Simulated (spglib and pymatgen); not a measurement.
Total pair distribution g(r) of the ideal crystal, all pairs weighted alike, broadened by a Gaussian of σ = 0.08 Å:

```
r (Å) | g(r)
      2.2 |  0.00
      2.3 | # 0.08
      2.4 | ########## 1.22
      2.5 | ############################## 3.82
      2.6 | #################### 2.61
      2.7 | ### 0.40
      2.8 | ## 0.25
      2.9 | ############ 1.55
      3.0 | #################### 2.55
      3.1 | ############# 1.60
      3.2 | ##### 0.61
      3.3 | ######### 1.09
      3.4 | ############# 1.64
      3.5 | #### 0.53
      3.6 |  0.04
      3.7 |  0.00
      3.8 |  0.02
      3.9 | ## 0.30
      4.0 | ######## 1.04
      4.1 | ############## 1.80
      4.2 | ######################### 3.25
      4.3 | ############### 1.91
      4.4 | ## 0.25
      4.5 |  0.01
      4.6 |  0.00
      4.7 | # 0.08
      4.8 | ######## 1.02
      4.9 | ######################## 3.04
      5.0 | ################ 2.09
      5.1 | ####### 0.92
      5.2 | ########## 1.23
      5.3 | ######### 1.11
      5.4 | ########## 1.29
      5.5 | ######## 0.96
      5.6 | ## 0.22
      5.7 | ## 0.30
      5.8 | ########## 1.28
      5.9 | ########## 1.33
      6.0 | ### 0.43
```

Pick the candidate that matches the pair distribution.
A. Ho(AlGe)2, P-3m1 (No. 164), a = b = 4.2262 Å, c = 6.5948 Å, α = β = 90.00°, γ = 120.00°
B. Ho(FeGe)2, I4/mmm (No. 139), a = b = 3.8972 Å, c = 10.8535 Å, α = β = γ = 90.00°
C. HoAl3Cu, I4mm (No. 107), a = b = 4.0966 Å, c = 10.6197 Å, α = β = γ = 90.00°
D. Ho(GeRh)2, I4/mmm (No. 139), a = b = 4.1011 Å, c = 10.2593 Å, α = β = γ = 90.00°

A, Ho(AlGe)2, P-3m1 (No. 164), a = b = 4.2262 Å, c = 6.5948 Å, α = β = 90.00°, γ = 120.00°

Other candidates: HoAl3Cu, DFT-relaxed, Materials Project mp-1224113; Ho(FeGe)2, DFT-relaxed, Materials Project mp-3065; Ho(GeRh)2, DFT-relaxed, Materials Project mp-569650.

Structure: Materials Project mp-1207012, relaxed with DFT. Analysis: spglib and pymatgen, 0.01 Å.
